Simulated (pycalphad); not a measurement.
Computed with pycalphad from the COST 507 light-alloy database (1999), at 1 atm. The database dates from 1999; later assessments differ in places, in temperatures and in the compounds included. Phase fractions are per mole of atoms. Kinetics are ignored, which matters at the lower temperatures.

Problem. Give the equilibrium state of Al-20.5Li-1.03Mg (at.%) at 387 °C.

Solution. FCC_A1, fraction 0.662, with 7.2 Li, 1.5 Mg at.%; ALLI, fraction 0.338, with 46.6 Li, 0.04 Mg at.%.

Problem. Give the equilibrium state of Al-20.5Li-1.03Mg (at.%) at 87 °C.

Solution. FCC_A1, fraction 0.568, with 0.57 Li, 1.2 Mg at.%; ALLI, fraction 0.424, with 47.6 Li, <0.01 Mg at.%; ALMG_BETA, fraction 0.009, with no Li, 38.9 Mg at.%.

Database names, with the compositions (at.%) that they take in these runs: ALLI: Al 52-54 Li 46-48; ALMG_BETA: Al 61 Mg 39. FCC_A1 is fcc. An entry "none" or "no" means that the model of the phase leaves that element out.
